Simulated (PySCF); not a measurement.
Gas-phase reaction: 3 F2O + N2O = 6 F + 2 NO2

Computed with PySCF and rigid-rotor harmonic-oscillator thermochemistry at 1 bar. Table values come from the NASA 1993 polynomials. † marks an energy on the PBE0/def2-TZVP geometry and frequencies. Open shells (unrestricted): F (multiplicity 2), NO2 (multiplicity 2); the rest are closed-shell singlets. Spin-orbit splitting is ignored; it lowers the true energy and changes the entropy of F. The table's entry may be an old estimate for F2O (not checked at source).

ωB97X-V/def2-TZVP† gives ΔH°(298 K) = 389.4 kJ.

What does ωB97M-V/def2-TZVP† give, and where does the table lie?

ωB97M-V/def2-TZVP†: 400.9 kJ. Table: 389.6 kJ.
